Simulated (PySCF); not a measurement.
Gas-phase reaction: SnH4 + 2 NH2 ⇌ SnH2 + 2 NH3

Computed with PySCF and rigid-rotor harmonic-oscillator thermochemistry at 1 bar. † marks an energy on the PBE0/def2-TZVP geometry and frequencies. MP2 and CCSD(T) freeze the core. Open shells (unrestricted): NH2 (multiplicity 2); the rest are closed-shell singlets. B3LYP is the form with VWN-RPA correlation. Sn: scalar-relativistic def2 core potential, no spin-orbit coupling. SnH2: computed as isolated molecules; such fragments, hydroxides, amides, oligomers or adducts are transient or little studied in the gas. MP2 isn't extrapolated to the basis-set limit; its ΔH°(298 K) is -361.8 kJ in def2-SVP and -393.9 kJ in def2-TZVPP. CCSD(T) isn't extrapolated to the basis-set limit; its ΔH°(298 K) is -339.3 kJ in def2-SVP and -354.2 kJ in def2-TZVPP. The harmonic model lacks anharmonicity and excited electronic states, which grow with temperature; levels with a mode under 35 cm⁻¹ are left out.

ΔH° and ΔS° at 298 K: B3LYP/def2-TZVP† -366 kJ, -3 J/K; BLYP/def2-TZVP† -377 kJ, -3 J/K; CCSD(T)/def2-SVP† -339 kJ, -3 J/K; HF/def2-TZVP† -212 kJ, -3 J/K; MP2/def2-TZVPP† -394 kJ, -3 J/K; PBE/def2-TZVP† -381 kJ, -3 J/K.

Task: With the heat capacities included, give log10 K (1 bar) at 800, 1000, 1200, 1400, 2500 K from B3LYP/def2-TZVP†, BLYP/def2-TZVP†, CCSD(T)/def2-SVP†, HF/def2-TZVP†, MP2/def2-TZVPP†, PBE/def2-TZVP†.

Result: 
| T (K) | B3LYP/def2-TZVP† | BLYP/def2-TZVP† | CCSD(T)/def2-SVP† | HF/def2-TZVP† | MP2/def2-TZVPP† | PBE/def2-TZVP† |
|---|---|---|---|---|---|---|
| 800 | 23.5 | 24.2 | 21.7 | 13.4 | 25.3 | 24.4 |
| 1000 | 18.6 | 19.2 | 17.2 | 10.5 | 20.0 | 19.3 |
| 1200 | 15.3 | 15.8 | 14.1 | 8.6 | 16.5 | 15.9 |
| 1400 | 12.9 | 13.4 | 11.9 | 7.2 | 14.0 | 13.5 |
| 2500 | 6.6 | 6.9 | 6.1 | 3.4 | 7.2 | 6.9 |
